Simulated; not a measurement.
Checking a run of the unnamed code on a sheet of AuCl (2 atoms in the cell). The aim is a self-consistent single point with DFT, PBE, plane waves, default PAW files.

Input:

Input for the unnamed code:
```yaml
# AuCl
crystal:
  lattice:
    - [4.014372, 0.000000, 0.000000]
    - [-2.007186, 3.476547, 0.000000]
    - [0.000000, 0.000000, 14.000000]
  atoms:
    - { symbol: Au, position: [0.666667, 0.333333, 0.500000] }
    - { symbol: Cl, position: [0.333333, 0.666667, 0.500000] }
basis:
  ecutrho_ratio: 1
kpoints:
  mp_grid:
    grid: [8, 8, 1]
hamiltonian:
  xc: pbe
  pseudopotentials:
    kind: paw
scf:
  occupations:
    method: cold
    width: 0.136 eV
output:
  forces: true
  eigenvalues: true
  stress: true
```

Log, with long lists cut:

```
   [... lines left out ...]
settings of this run that can trade accuracy for cost: basis.ecutrho_ratio < 4. Do not mix this run's numbers with those of runs without the same settings …
WARN dft: RAYON_NUM_THREADS=1 ignored (pool sized by the plan → 1); use --threads N
Pseudopotentials: kind: paw
Pseudopotential: Au, paw, valence charge 19
Pseudopotential: Cl, paw, valence charge 7
Crystal: 2 atoms, lattice volume = 195.386 Å³
Basis set: ecut = 420 eV, 3827 PW (Γ), exchange–correlation on 40×40×144 points (8 copies of the dense FFT grid, shifted against one another)
Bands: 17, of which v1, the nominal top of the filled ones, is band 13 counted from 1 (12 counted from 0)
Symmetry: 12 space group operations
Space group: P-6m2 (ITA 187), of the structure as read, at distance tolerance 5.8e-5 Å
k-points: 10 of 64 (time reversal used)
Initial density: superposition of atomic densities (neutral atoms: chi_scale 0, normalization atom), corrected by the library's trained network
Initial wavefunctions: pseudopotential atomic-orbital guess
Eigensolver: davidson
Functional: x = pbe(κ = 0.804, μ = 0.2195149727645171), c = pbe(β = 0.06672455060314922)
SCF iter   1: F=—  HF=-14228.516050 eV  |F-HF|=—  |Δ(HF+E_count)|=         —  Δρ=2.38e-3  dr2=1.12e-2  ethr=1.77e-3  ⟨swp⟩=5.8  Hψ=899  notcnv=0
all-band conjugate gradients solve this SCF's bands
preconditioner: auto → LDOS
SCF iter   2: F=—  HF=-14228.525307 eV  |F-HF|=—  |Δ(HF+E_count)|=   9.26e-3  S|Δr|=    0.00e0  Δρ=1.68e-3  dr2=7.34e-3  ethr=4.31e-5  ⟨swp⟩=2.1  Hψ=421  notcnv=0
   [... lines left out ...]
SCF iter   4: F=—  HF=-14228.523321 eV  |F-HF|=—  |Δ(HF+E_count)|=   1.50e-5  S|Δr|=    0.00e0  Δρ=1.33e-4  dr2=1.10e-5  ethr=2.29e-6  ⟨swp⟩=2.9  Hψ=282  notcnv=0
SCF iter   5: F=—  HF=-14228.523443 eV  |F-HF|=—  |Δ(HF+E_count)|=   1.22e-4  S|Δr|=    0.00e0  Δρ=5.69e-5  dr2=1.52e-6  ethr=4.24e-8  ⟨swp⟩=3.6  Hψ=407  notcnv=0
SCF iter   6: F=-14228.523455 eV  HF=-14228.523455 eV  |F-HF|=3.83e-7  |Δ(HF+E_count)|=   1.24e-5  S|Δr|=    0.00e0  Δρ=1.06e-5  dr2=4.68e-8  ethr=3.85e-10  ⟨swp⟩=5.6  Hψ=1018  notcnv=0
SCF 1 converged in 6 iterations: F = -14228.523455 eV  dr2 = 4.68e-8
Stability not checked (fill_not_monotonic)
Free energy (F): -14228.523455 eV
Internal energy: -14228.522688 eV  (E = F + TS)
E sigma→0 (E₀):  -14228.523199 eV
Entropy (-TS):   -0.000768 eV (-0.384 meV/atom)
Fermi energy:    -1.186743 eV
--- Forces (eV/Å), atoms counted from 1 ---
  atom   1  Au     0.00000000     0.00000000     0.00000000
  atom   2  Cl    -0.00000000    -0.00000000     0.00000000
--- Stress (GPa, compression-positive) ---
        4.381087       0.000000      -0.000000
   [... lines left out ...]
  P = ⅓ Tr σ = 3.0797 GPa (30.797 kbar)
  The stress holds the Pulay correction, which leaves out the density cutoff's part. Without it, at fixed plane waves, as pw.x and ABINIT print it …
settings of this run that can trade accuracy for cost: basis.ecutrho_ratio < 4. Do not mix this run's numbers with those of runs without the same settings …
```

Task: Is anything amiss in this input, and did it matter?

Result: The run is not sound. The fault is a density cutoff or grid that is too coarse. The charge density holds wave vectors up to twice those of the orbitals (four times the energy cutoff), and augmentation charges need more still. To fix it, restore the density cutoff. The run converged in 6 iterations without an error; against the sound input the free energy goes down by 98.6 meV/atom. The full log also holds (shortened here): “WARN basis.ecutrho_ratio = 1 (ecutrho = 420 eV) is below the records' recommended cutoff”.

The sound input it was made from differs as follows (other fixes are possible):
```diff
-basis:
-  ecutrho_ratio: 1
```

With that input, the run converged in 6 iterations: free energy E − TS (on the zero of these files) -14228.3263 eV; Fermi level (on the code's own zero) -1.18 eV; pressure averaged over the cell with its vacuum 2.71 GPa (DFT, PBE, plane waves, default PAW files).

On the sound input: the starting cell was generated: these elements placed on a structure prototype, without a prior relaxation; it need not be a known phase or ordering of this composition. Its lattice was rescaled in the plane by a random factor within 2.5 % of one. Spin-orbit coupling is off.
